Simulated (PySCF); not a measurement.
Isomers of C2H2O2. All species are isolated molecules in the gas phase. One relaxed conformer stands for each flexible species; it need not be the lowest. Strings in code marks are SMILES.

These are PySCF with PBE-D3(BJ)/def2-TZVP // B3LYP-D3(BJ)/def2-TZVP values and carry that method's errors. All candidates: neutral, multiplicity 1. Excitations are Tamm–Dancoff values on a coarser integration grid. The basis has no diffuse functions, so Rydberg states are missing or too high.

```
Property                Value
-------------------  --------
T1 excitation (TDA)   1.63 eV
LUMO                 -4.28 eV
HOMO                 -6.24 eV
```

Question: Say which member has these values.
A) `O=C1CO1`
B) `O=CC=O` (O–C–C–O torsion 180°)
C) `O=C=CO`

Answer: B, `O=CC=O` (O–C–C–O torsion 180°). The others give `O=C1CO1`: 5.14 eV, -1.27 eV, -6.75 eV; `O=C=CO`: 2.46 eV, -2.67 eV, -5.44 eV
